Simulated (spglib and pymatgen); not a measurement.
Data:

```
AgAuO2
1.0
    5.42084     0.00000     0.00000
    0.00000     5.34289     0.00000
    0.00000     0.00000     4.06996
Ag Au O
2 2 4
Cartesian
  0.00000   0.00000   2.03498
  2.71042   0.00000   0.00000
  2.71042   2.67144   2.03498
  0.00000   2.67144   0.00000
  4.06563   3.75397   1.01749
  1.35521   1.58892   3.05247
  4.06563   1.58892   3.05247
  1.35521   3.75397   1.01749
```

Q: Reduce this cell to its standard setting and name the space group.

A: Orthorhombic, point group mmm, Pearson symbol oP8; the primitive cell holds 8 atoms. Sites, in one of the equivalent choices of origin:

Space group Pmna (No. 53); a = 5.4208 Å, b = 5.3429 Å, c = 4.0700 Å, α = 90.00°, β = 90.00°, γ = 90.00°

```json
[
 {"atom": "Ag", "site": "2b", "symmetry": "2/m..", "x": "0.0000", "y": "0.0000", "z": "0.5000"},
 {"atom": "Au", "site": "2d", "symmetry": "2/m..", "x": "0.5000", "y": "0.5000", "z": "0.5000"},
 {"atom": "O", "site": "4g", "symmetry": ".2.", "x": "0.2500", "y": "0.7026", "z": "0.2500"}
]
```

Structure: Materials Project mp-996980, relaxed with DFT. Analysis: spglib and pymatgen, 0.01 Å.
